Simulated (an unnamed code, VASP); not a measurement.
**PbO (Litharge): VASP beside the unnamed code**

Aim: how closely do two programs agree when they are given the same cell, functional and k mesh?

Method: plane waves, with VASP 6.6.1 beside it; band structure at HSE03, in the unnamed code.

**1. The structure**

It takes space group P4/nmm (No. 129, tetragonal). Conventional cell: a = 3.978 Å, b = 3.978 Å, c = 5.026 Å, α = 90.00°, β = 90.00°, γ = 90.00°. Pb has 4 O at 2.31 Å nearest. Nearest to O lie 4 Pb at 2.31 Å. Farther neighbours and most contacts between anions are not listed.

Structure file:

```
Pb O
1.0
     3.97769    0.00000    0.00000
     0.00000    3.97769    0.00000
     0.00000    0.00000    5.02590
Pb O
2 2
Direct
  0.00000 0.50000 0.76550
  0.50000 0.00000 0.23450
  0.50000 0.50000 0.00000
  0.00000 0.00000 0.00000
```

**2. VASP: band structure, HSE03**

Levels along a path test the potential and the projectors away from the mesh points.

Lines of VASP's logs that name or quote its potential files are left out.

INCAR reads:

```
SYSTEM = PbO
PREC = Accurate
ENCUT = 520
EDIFF = 1E-06
NELM = 100
ISMEAR = 0
SIGMA = 0.02
LREAL = .FALSE.
ALGO = Normal
LHFCALC = .TRUE.
AEXX = 0.25
GGA = PE
HFSCREEN = 0.3
LASPH = .TRUE.
NBANDS = 26
PRECFOCK = Fast
LORBIT = 11
LWAVE = .FALSE.
LCHARG = .FALSE.
KPAR = 4
```

POSCAR reads:

```
PbO
1.0
    3.9776877762      0.0000000000      0.0000000000
    0.0000000000      3.9776877762      0.0000000000
    0.0000000000      0.0000000000      5.0259000000
Pb O
2 2
Direct
    0.0000000000      0.5000000000      0.7655000000
    0.5000000000      0.0000000000      0.2345000000
    0.5000000000      0.5000000000      0.0000000000
    0.0000000000      0.0000000000      0.0000000000
```

KPOINTS reads:

```
Automatic mesh
0
Gamma
4 4 3
0 0 0
```

KPOINTS_OPT reads:

```
Line mode
6
Line-mode
Reciprocal
  0.00000000   0.00000000   0.00000000 GAMMA
  0.00000000   0.50000000   0.00000000 X

  0.00000000   0.50000000   0.00000000 X
  0.50000000   0.50000000   0.00000000 M

  0.50000000   0.50000000   0.00000000 M
  0.00000000   0.00000000   0.00000000 GAMMA

  0.00000000   0.00000000   0.00000000 GAMMA
  0.00000000   0.00000000   0.50000000 Z

  0.00000000   0.00000000   0.50000000 Z
  0.00000000   0.50000000   0.50000000 R

  0.00000000   0.50000000   0.50000000 R
  0.50000000   0.50000000   0.50000000 A

  0.50000000   0.50000000   0.50000000 A
  0.00000000   0.00000000   0.50000000 Z

  0.00000000   0.50000000   0.00000000 X
  0.00000000   0.50000000   0.50000000 R

  0.50000000   0.50000000   0.00000000 M
  0.50000000   0.50000000   0.50000000 A
```

The projector-augmented-wave data sets are Pb_d and O (PBE family, release 64).

Started as:

```sh
> mpirun -np 8 vasp_std
```

Numbers of over 12 decimals in the logs are rounded to 6 here.

Log:

```text
[banner, memory and clock lines left out]
running    8 mpi-ranks, on    1 nodes
 distrk:  each k-point on    2 cores,    4 groups
 distr:  one band on    1 cores,    2 groups

 POSCAR found type information on POSCAR PbO
 POSCAR found :  2 types and       4 ions
|                                                                             |
|           W    W    AA    RRRRR   N    N  II  N    N   GGGG   !!!           |
|           W    W   A  A   R    R  NN   N  II  NN   N  G    G  !!!           |
|           W    W  A    A  R    R  N N  N  II  N N  N  G       !!!           |
|           W WW W  AAAAAA  RRRRR   N  N N  II  N  N N  G  GGG   !            |
|           WW  WW  A    A  R   R   N   NN  II  N   NN  G    G                |
|           W    W  A    A  R    R  N    N  II  N    N   GGGG   !!!           |
|                                                                             |
|     For optimal performance we recommend to set                             |
|       NCORE = 2 up to number-of-cores-per-socket                            |
|     NCORE specifies how many cores store one orbital (NPAR=cpu/NCORE).      |
|     This setting can greatly improve the performance of VASP for DFT.       |
|     The default, NCORE=1 might be grossly inefficient on modern             |
|     multi-core architectures or massively parallel machines. Do your        |
|     Unfortunately you need to use the default for GW and RPA                |
|     calculations (for HF NCORE is supported but not extensively tested      |
|     yet).                                                                   |
|                                                                             |

 LDA part: xc-table for (Slater+PW92), standard interpolation
 found WAVECAR, reading the header
 POSCAR, INCAR and KPOINTS ok, starting setup
 FFT: planning ... GRIDC
 FFT: planning ... GRID_SOFT
 FFT: planning ... GRID
 reading WAVECAR
 the WAVECAR file was read successfully
 initial charge from wavefunction
 entering main loop
       N       E                     dE             d eps       ncg     rms          rms(c)
DAV:   1    -0.257178652279E+02   -0.25718E+02   -0.93617E-01   790   0.106E+01    0.851E-01
DAV:   2    -0.257209435349E+02   -0.30783E-02   -0.11696E-01   798   0.208E+00    0.496E-01
DAV:   3    -0.257203618526E+02    0.58168E-03   -0.18049E-02   970   0.922E-01    0.352E-01
DAV:   4    -0.257194425926E+02    0.91926E-03   -0.11188E-03   922   0.450E-01    0.186E-01
DAV:   5    -0.257192350358E+02    0.20756E-03   -0.76167E-04   854   0.212E-01    0.896E-02
DAV:   6    -0.257191664930E+02    0.68543E-04   -0.60896E-05   802   0.909E-02    0.537E-02
DAV:   7    -0.257191541325E+02    0.12360E-04   -0.37567E-05   838   0.521E-02    0.336E-02
DAV:   8    -0.257191534041E+02    0.72839E-06   -0.76362E-06   746   0.235E-02
   1 F= -.25719153E+02 E0= -.25719153E+02  d E =-.146985E-36
 Start KPOINTS_OPT (optional k-point list driver)
k-point batch [1-12\54]
       N       E                     dE             ncg
DAV:   1     0.271636677373E+04   -0.76747E+04      624
DAV:   2    -0.278560528243E+04   -0.55020E+04      626
DAV:   3    -0.354573961253E+04   -0.76013E+03      786
DAV:   4    -0.360613052658E+04   -0.60391E+02      744
DAV:   5    -0.360814200169E+04   -0.20115E+01      864
DAV:   6    -0.360821744485E+04   -0.75443E-01      864
DAV:   7    -0.360822012502E+04   -0.26802E-02      912
DAV:   8    -0.360822018672E+04   -0.61697E-04      808
DAV:   9    -0.360822018920E+04   -0.24772E-05      640
DAV:  10    -0.360822018930E+04   -0.10117E-06      548
[...]
k-point batch [49-54\54]
       N       E                     dE             ncg
DAV:   1     0.779833901569E+04   -0.73592E+04      312
DAV:   2     0.511496924404E+04   -0.26834E+04      340
DAV:   3     0.476130389278E+04   -0.35367E+03      368
DAV:   4     0.473110044999E+04   -0.30203E+02      392
DAV:   5     0.472986129074E+04   -0.12392E+01      388
DAV:   6     0.472982922430E+04   -0.32066E-01      422
DAV:   7     0.472982824634E+04   -0.97796E-03      406
DAV:   8     0.472982821792E+04   -0.28427E-04      430
DAV:   9     0.472982821761E+04   -0.30464E-06      256
```

From OUTCAR (step 2):

```text
ion  position               nearest neighbor table
   1  0.000  0.500  0.766-   3 2.31   4 2.31   4 2.31   3 2.31   2 3.67   2 3.67   2 3.67   2 3.67
                             2 3.88   2 3.88   2 3.88   2 3.88
   2  0.500  0.000  0.234-   3 2.31   4 2.31   3 2.31   4 2.31   1 3.67   1 3.67   1 3.67   1 3.67
                             1 3.88   1 3.88   1 3.88   1 3.88
   3  0.500  0.500  0.000-   1 2.31   2 2.31   2 2.31   1 2.31
   4  0.000  0.000  0.000-   1 2.31   2 2.31   1 2.31   2 2.31

  LATTYP: Found a simple tetragonal cell.
 ALAT       =     3.9776877762
 C/A-ratio  =     1.2635230020

 Subroutine GETGRP returns: Found 16 space group operations
 (whereof  8 operations were pure point group operations)

The static configuration has the point symmetry D_2d.
 The point group associated with its full space group is D_4h.

 Found     12 irreducible k-points:

   k-points           NKPTS =     12   k-points in BZ     NKDIM =     48   number of bands    NBANDS=     26

   dimension x,y,z NGX =    30 NGY =   30 NGZ =   40
   dimension x,y,z NGXF=    60 NGYF=   60 NGZF=   80

   ENCUT  =  520.0 eV  38.22 Ry    6.18 a.u.   7.40  7.40  9.34*2*pi/ulx,y,z

   NELECT =      40.0000    total number of electrons

 k-points in reciprocal lattice and weights: Automatic mesh
   0.00000000  0.00000000  0.00000000       0.021
   0.25000000  0.00000000  0.00000000       0.083
   0.50000000  0.00000000  0.00000000       0.042
   0.25000000  0.25000000  0.00000000       0.083
   0.50000000  0.25000000  0.00000000       0.083
   0.50000000  0.50000000  0.00000000       0.021
   0.00000000  0.00000000  0.33333333       0.042
   0.25000000  0.00000000  0.33333333       0.167
   0.50000000  0.00000000  0.33333333       0.083
   0.25000000  0.25000000  0.33333333       0.167
   0.50000000  0.25000000  0.33333333       0.167
   0.50000000  0.50000000  0.33333333       0.042

  exchange ACFDT corr.  =         0.00000000  see jH, gK, PRB 81, 115126

 average (electrostatic) potential at core
       1 -85.6694       2 -85.6694       3 -63.2868       4 -63.2868

 E-fermi :   4.8969

 k-point     1 :       0.0000    0.0000    0.0000
  band No.  band energies     occupation
    ...
     16      -0.2268      2.00000
     17       2.5146      2.00000
     18       2.5528      2.00000
     19       2.5528      2.00000
     20       4.7220      2.00000
     21       7.7635      0.00000
     22      10.9069      0.00000
     23      11.1870      0.00000
     24      11.1870      0.00000
     25      12.2201      0.00000
    ...

 k-point     2 :       0.2500    0.0000    0.0000
  band No.  band energies     occupation
    ...
     16       0.1588      2.00000
     17       1.7611      2.00000
     18       2.1185      2.00000
     19       2.3132      2.00000
     20       4.4739      2.00000
     21       8.9781      0.00000
     22       8.9927      0.00000
     23      11.0057      0.00000
     24      11.5378      0.00000
     25      11.8837      0.00000
    ...

 k-point     3 :       0.5000    0.0000    0.0000
  band No.  band energies     occupation
    ...
     16       0.9696      2.00000
     17       1.1142      2.00000
     18       1.1142      2.00000
     19       2.8613      2.00000
     20       2.8613      2.00000
     21       8.7842      0.00000
     22       8.7842      0.00000
     23      12.2037      0.00000
     24      12.2037      0.00000
     25      12.3385      0.00000
    ...

  energy-cutoff  :      520.00
  volume of cell :       79.52
      direct lattice vectors                 reciprocal lattice vectors
     3.977687776  0.000000000  0.000000000     0.251402336  0.000000000  0.000000000
     0.000000000  3.977687776  0.000000000     0.000000000  0.251402336  0.000000000
     0.000000000  0.000000000  5.025900000     0.000000000  0.000000000  0.198969339

 POSITION                                       TOTAL-FORCE (eV/Angst)
 -----------------------------------------------------------------------------------
      0.00000      1.98884      3.84733        -0.000000      0.000000      0.050420
      1.98884      0.00000      1.17857         0.000000      0.000000     -0.050420
      1.98884      1.98884      0.00000         0.000000     -0.000000      0.000000
      0.00000      0.00000      0.00000         0.000000      0.000000      0.000000
 -----------------------------------------------------------------------------------
    total drift:                                0.000041      0.000002     -0.000008

  FREE ENERGIE OF THE ION-ELECTRON SYSTEM (eV)
  ---------------------------------------------------
  free  energy   TOTEN  =       -25.7191534041 eV

  energy  without entropy=      -25.7191534041  energy(sigma->0) =      -25.71915340

 total charge
# of ion       s       p       d       tot
------------------------------------------
    1        1.387   0.609   9.887  11.883
    2        1.387   0.609   9.887  11.883
    3        1.581   3.431   0.000   5.012
    4        1.581   3.431   0.000   5.012
--------------------------------------------------
tot          5.936   8.082  19.773  33.791

[... 3 further parts left out ...]
```

Spin-orbit coupling is off here; with elements this heavy it splits and shifts levels by tenths of an eV or more.

(Continued in part 2 of 2.)

[Lines on the potential files, build, host, timing and source positions are cut from VASP's logs without a mark.]

[Logs are printed without paths, hosts, clocks, repeated set-up lines and the standing remarks that a program may print on its own settings, such as how far it seeks lower states.]

[Hosts, paths, dates, database ids (printed as entryN), source tags and the programs' standing remarks are cut or masked in the printed files.]
